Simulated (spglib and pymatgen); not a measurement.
## AlFe3H in Pm-3m

```cif
data_HAlFe3
_chemical_formula_sum 'Al1 Fe3 H1'
_space_group_name_H-M_alt 'Pm-3m'
_space_group_IT_number 221
_space_group_name_Hall '-P 4 2 3'
_cell_length_a 3.69955
_cell_length_b 3.69955
_cell_length_c 3.69955
_cell_angle_alpha 90.000
_cell_angle_beta 90.000
_cell_angle_gamma 90.000
loop_
_atom_site_label
_atom_site_type_symbol
_atom_site_symmetry_multiplicity
_atom_site_Wyckoff_symbol
_atom_site_fract_x
_atom_site_fract_y
_atom_site_fract_z
_atom_site_occupancy
Al1 Al 1 b 0.50000 0.50000 0.50000 1
Fe1 Fe 3 d 0.00000 0.00000 0.50000 1
H1 H 1 a 0.00000 0.00000 0.00000 1
```

### Question
Do the factor-group analysis of the Γ-point phonons.

### Answer
Point group m-3m, 5 atoms in the primitive cell, 15 modes. Γ = 4T1u + T2u. Acoustic: T1u. IR active: 3T1u. Raman active: none. Silent: T2u. (Labels as in phonopy's character tables, standard setting.)

The structure is the DFT-relaxed one (GGA, GGA+U or r2SCAN) of Materials Project entry mp-1206123. Worked out with spglib and pymatgen to 0.01 Å.
